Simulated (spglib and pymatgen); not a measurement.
```cif
data_Ho32O48
_chemical_formula_sum 'Ho32 O48'
_space_group_name_H-M_alt 'Ia-3'
_space_group_IT_number 206
_space_group_name_Hall '-I 2b 2c 3'
_cell_length_a 10.52403
_cell_length_b 10.52403
_cell_length_c 10.52403
_cell_angle_alpha 90.000
_cell_angle_beta 90.000
_cell_angle_gamma 90.000
loop_
_atom_site_label
_atom_site_type_symbol
_atom_site_symmetry_multiplicity
_atom_site_Wyckoff_symbol
_atom_site_fract_x
_atom_site_fract_y
_atom_site_fract_z
_atom_site_occupancy
Ho1 Ho 24 d 0.00000 0.25000 0.28232 1
Ho2 Ho 8 a 0.00000 0.00000 0.00000 1
O1 O 48 e 0.09841 0.35861 0.12942 1
```

Question: Which tensor components does the point group allow?

Answer: 
- Point group: m-3
- Centre of inversion: yes
- Chiral (Sohncke) group: no
- Spontaneous polarisation: forbidden
- Dielectric tensor: 1 independent; non-zero ε11, ε22, ε33
- Piezoelectric tensor: all zero
- Elastic tensor: 3 independent; non-zero C11, C12, C13, C22, C23, C33, C44, C55, C66

(Cartesian frame: a along x, b in the xy plane; Voigt indices.)

Coordinates from mp-812 of the Materials Project (computed, not measured). Analysis: spglib and pymatgen, 0.01 Å.
